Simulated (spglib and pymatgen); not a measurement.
Space group I4/mmm (No. 139); a = 7.5370 Å, b = 7.5370 Å, c = 8.5225 Å, α = 90.00°, β = 90.00°, γ = 90.00°

| atom | site | symmetry | x | y | z |
|---|---|---|---|---|---|
| Dy | 4e | 4mm | 0.0000 | 0.0000 | 0.2025 |
| Dy | 4d | -4m2 | 0.0000 | 0.5000 | 0.2500 |
| Ni | 8j | m2m. | 0.0000 | 0.2285 | 0.5000 |
| B | 16l | m.. | 0.1114 | 0.2752 | 0.0000 |
| B | 16m | ..m | 0.2670 | 0.2670 | 0.1528 |

**Question.** Compute the powder pattern for Cu Kα radiation (λ = 1.54184 Å).

**Answer.** Simulated powder pattern, Cu Kα, λ = 1.54184 Å (kinematic, ideal powder, no thermal factors, no anomalous dispersion; the 30 strongest lines at most, above 1 %, up to 2θ = 90°):

| 2θ (°) | d (Å) | I/Imax (%) | hkl |
|---|---|---|---|
| 20.85 | 4.261 | 12 | (002) |
| 23.61 | 3.769 | 75 | (200) |
| 28.48 | 3.134 | 21 | (211) |
| 31.70 | 2.823 | 85 | (202) |
| 33.63 | 2.665 | 21 | (220) |
| 33.72 | 2.658 | 29 | (103) |
| 39.90 | 2.259 | 100 | (222) |
| 41.57 | 2.172 | 7.1 | (213) |
| 42.43 | 2.131 | 14 | (004) |
| 44.63 | 2.030 | 15 | (321) |
| 48.30 | 1.884 | 33 | (400) |
| 48.36 | 1.882 | 9.2 | (303) |
| 49.12 | 1.855 | 16 | (204) |
| 53.15 | 1.723 | 8.2 | (402) |
| 54.44 | 1.685 | 20 | (420) |
| 58.07 | 1.588 | 4.4 | (314) |
| 58.93 | 1.567 | 27 | (422) |
| 60.20 | 1.537 | 9.7 | (413) |
| 60.91 | 1.521 | 13 | (215) |
| 66.21 | 1.411 | 12 | (404) |
| 68.35 | 1.373 | 4.8 | (116) |
| 70.71 | 1.332 | 9.0 | (440) |
| 70.75 | 1.332 | 11 | (433)+(503) |
| 71.36 | 1.322 | 12 | (424) |
| 71.41 | 1.321 | 12 | (325) |
| 78.37 | 1.220 | 5.1 | (316) |
| 79.56 | 1.205 | 5.7 | (602) |
| 80.62 | 1.192 | 4.3 | (620) |
| 84.40 | 1.148 | 19 | (622) |
| 86.07 | 1.130 | 4.8 | (444) |

Structure: Materials Project mp-1190599, relaxed with DFT. (spglib and pymatgen; tolerance 0.01 Å.)
